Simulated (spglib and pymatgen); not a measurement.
```cif
data_CeGa6Pd
_chemical_formula_sum 'Ce1 Ga6 Pd1'
_space_group_name_H-M_alt 'P4/mmm'
_space_group_IT_number 123
_space_group_name_Hall '-P 4 2'
_cell_length_a 4.34071
_cell_length_b 4.34071
_cell_length_c 7.83389
_cell_angle_alpha 90.000
_cell_angle_beta 90.000
_cell_angle_gamma 90.000
loop_
_atom_site_label
_atom_site_type_symbol
_atom_site_symmetry_multiplicity
_atom_site_Wyckoff_symbol
_atom_site_fract_x
_atom_site_fract_y
_atom_site_fract_z
_atom_site_occupancy
Ce1 Ce 1 a 0.00000 0.00000 0.00000 1
Ga1 Ga 2 h 0.50000 0.50000 0.15088 1
Ga2 Ga 4 i 0.00000 0.50000 0.32740 1
Pd1 Pd 1 b 0.00000 0.00000 0.50000 1
```

**Question.** Decompose the zone-centre vibrations into irreducible representations and say which are IR or Raman active.

**Answer.** Point group 4/mmm, 8 atoms in the primitive cell, 24 modes. Γ = 2A1g + B1g + 3Eg + 4A2u + B2u + 5Eu. Acoustic: A2u + Eu. IR active: 3A2u + 4Eu. Raman active: 2A1g + B1g + 3Eg. Silent: B2u. (Labels as in phonopy's character tables, standard setting.)

Coordinates from mp-580215 of the Materials Project (computed, not measured). By spglib and pymatgen, symprec 0.01 Å.
